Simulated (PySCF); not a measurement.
FSi, SMILES F[Si] (connectivity only; charge and spin as stated), charge +1, multiplicity 1. Geometry optimised at B3LYP-D3(BJ)/def2-TZVPD.

TDA-ωB97X/def2-TZVPD run with PySCF puts the lowest singlet excitations at 7.53, 7.53, 9.11, 9.24, 9.24, 10.21 eV and the lowest triplet (TDA) at 4.66 eV.

### Question
What are the lowest singlet roots from EOM-CCSD/aug-cc-pVDZ (PySCF)? (An estimate is asked for; the answer gives what the named calculation found.)

### Answer
7.44, 7.44, 9.54, 9.54, 9.62, 10.38 eV; triplets 4.67, 4.67, 8.64 eV. S1 differs by -0.09 eV (second minus first; roots are paired by order, and the bases may differ).
